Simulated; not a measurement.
Bond stretch in SMILES CC[O][V]([O]CC)(=[O])[O]CC. The V1–O26 bond (V1 also carries O, O, O; O26 carries nothing else) is stretched with both fragments frozen at the PBE0/def2-SVP optimised geometry.

Levels of theory: RKS-PBE = unnamed code with restricted PBE/def2-SVP; UKS-PBE = unrestricted PBE/def2-SVP; UKS-B3LYP = unrestricted B3LYP/def2-SVP; UKS-PBE0 = unrestricted PBE0/def2-SVP.

Energies relative to the lowest point of each curve near equilibrium, in eV; the last columns give the difference from UKS-PBE0:

```tsv
R / Å	RKS-PBE	UKS-PBE	UKS-B3LYP	UKS-PBE0	RKS-PBE − UKS-PBE0	UKS-PBE − UKS-PBE0	UKS-B3LYP − UKS-PBE0
1.28	4.135	4.135	3.870	3.591	0.544	0.544	0.279
1.35	2.146	2.146	1.943	1.748	0.398	0.398	0.195
1.46	0.488	0.488	0.382	0.301	0.187	0.187	0.081
1.51	0.156	0.156	0.093	0.059	0.097	0.097	0.034
1.55	0.027	0.027	0.000	0.000	0.027	0.027	0.000
1.60	0.000	0.000	0.018	0.059	-0.059	-0.059	-0.040
1.65	0.090	0.090	0.154	0.231	-0.142	-0.142	-0.078
1.74	0.455	0.455	0.602	0.740	-0.284	-0.284	-0.138
1.89	1.380	1.380	1.662	1.882	-0.502	-0.502	-0.220
2.05	2.504	2.504	2.816	2.931	-0.428	-0.428	-0.116
2.29	4.103	4.028	3.980	4.019	0.084	0.008	-0.039
2.57	5.659	5.319	5.013	5.039	0.620	0.280	-0.026
2.85	6.877	6.244	5.785	5.771	1.106	0.473	0.015
3.28	8.210	7.151	6.485	6.412	1.797	0.739	0.073
3.84	9.275	7.820	6.927	6.788	2.487	1.032	0.139
4.56	9.951	8.135	7.136	6.900	3.051	1.235	0.236
```

RKS-PBE is furthest from UKS-PBE0 at 4.56 (3.051 eV, above); its mean absolute difference over the points is 0.738 eV.

UKS-PBE is furthest from UKS-PBE0 at 4.56 (1.235 eV, above); its mean absolute difference over the points is 0.402 eV.

UKS-B3LYP is furthest from UKS-PBE0 at 1.28 (0.279 eV, above); its mean absolute difference over the points is 0.107 eV.

The restricted form behind RKS-PBE keeps the bonding electrons paired and can't separate into open-shell fragments. The unrestricted solution behind UKS-PBE changes between 2.29 and 2.57 Å, which can leave a kink. The unrestricted determinant behind UKS-PBE is spin-contaminated at 2.29 to 4.56 Å (<S²> up to 1.8, against 0.00 for a pure singlet). The unrestricted determinant behind UKS-B3LYP is spin-contaminated at 2.05 to 4.56 Å (<S²> up to 1.9, against 0.00 for a pure singlet). The unrestricted determinant behind UKS-PBE0 is spin-contaminated at 1.89 to 4.56 Å (<S²> up to 2.0, against 0.00 for a pure singlet).
